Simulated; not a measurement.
# Sensitivity of a calculation on the (001) slab of BaTiO3 (cut from a parent of space group no. 221; 15 atoms in the cell) to its settings

```
BaTiO3
1.0
    4.00768     0.00000     0.00000
    0.00000     4.00768     0.00000
    0.00000     0.00000    26.01920
Ba Ti O
3 3 9
Direct
  0.51390   0.51023   0.30983
  0.49714   0.48360   0.46230
  0.49848   0.49741   0.61776
  0.99863   0.00181   0.38503
  0.00351   0.99498   0.53824
  0.98865   0.98646   0.69914
  0.50010   0.99590   0.38068
  0.98849   0.49701   0.38415
  0.01314   0.99473   0.30774
  0.51470   0.00312   0.53705
  0.99729   0.49735   0.53607
  0.97312   0.03236   0.45825
  0.51705   0.98609   0.69097
  0.97297   0.50802   0.69251
  0.02284   0.01093   0.61580
```

Base run A: LDA (PW92), default PAW files made with PBE, self-consistent single point.

Its settings: kpoints.mp_grid.grid = 4 4 1; hamiltonian.xc = lda; hamiltonian.pseudopotentials = {kind: paw} (the program's default PAW files); scf.occupations.method = cold; scf.occupations.width = 0.05 eV.

The starting cell comes from a database of computed structures (which also holds hypothetical and non-ambient phases and stackings), without a prior relaxation at this level. The slab is cut from that crystal, and its faces are unrelaxed. Its atoms were displaced at random. Spin polarisation is off, so a magnetic state, if there is one, cannot be reached. The two faces of this cut differ, and no dipole correction was used. In the base run, forces exceed 1 eV/Å.

ΔF is the free energy per atom less that of run A. A dash stands where there is no value to compare (another energy zero or no entropy term, no result, no spin, no clean gap, or a mesh too coarse for one). Total energies depend on the potentials, the functional and any Hubbard or dispersion term, so they are compared only between runs that share all of them.

These are the values that this program gave, and no reference: magnetic slabs can end in a higher state.

Run A gave: largest force (eV/Å) 5.131; k-points 10.

Runs:
- B: scf.occupations.width: 0.05 eV → 0.025 eV
- C: kpoints.mp_grid.grid: 4 4 1 → 3 3 1; scf.occupations.width: 0.05 eV → 0.1 eV
- D: hamiltonian.xc: lda → r2scan [r2SCAN]
- E: parallel starting moments; magnetization.spin_polarized: default → true
- F: kpoints.mp_grid.grid: 4 4 1 → 2 2 1
- G: kpoints.mp_grid.shift: default → 0.5 0 0; width narrowed by the program to 0.0230 eV
- H: scf.occupations.method: cold → methfessel_paxton; scf.occupations.width: 0.05 eV → 0.2 eV
- I: scf.convergence.dr2_threshold: default (1e-07 eV) → 0.001 eV
- J: crystal.periodic: default → 1 1 0
- K: scf.self_checks: default → high
- L: scf.mixing.preconditioner: default (the program chose Resta) → ldos
- M: scf.mixing.algorithm: default (the program chose MSR1) → anderson; scf.mixing.ndim: default → 20

**Question.** What does run F change against A?

**Answer.** The free energy goes up by 74.5 meV/atom and the largest force goes from 5.131 to 3.955 eV/Å.

**Question.** What does run H change against A?

**Answer.** The free energy is nearly the same (within 1 meV/atom) and the largest force goes from 5.131 to 5.120 eV/Å.

| run | ΔF (meV/atom) | largest force (eV/Å) | k-points |
|---|---|---|---|
| A | 0.00 | 5.131 | 10 |
| B | -0.03 | 5.136 | 10 |
| C | 8.7 | 4.903 | 5 |
| D | – | 5.067 | 10 |
| E | 0.00 | 5.131 | 10 |
| F | 74.5 | 3.955 | 4 |
| G | -1.44 | 5.215 | 8 |
| H | 0.70 | 5.120 | 10 |
| I | 0.04 | 5.134 | 10 |
| J | 0.14 | 5.155 | 10 |
| K | 0.00 | 5.131 | 10 |
| L | 0.00 | 5.131 | 10 |
| M | 0.00 | 5.131 | 10 |

Keys are those of the program.
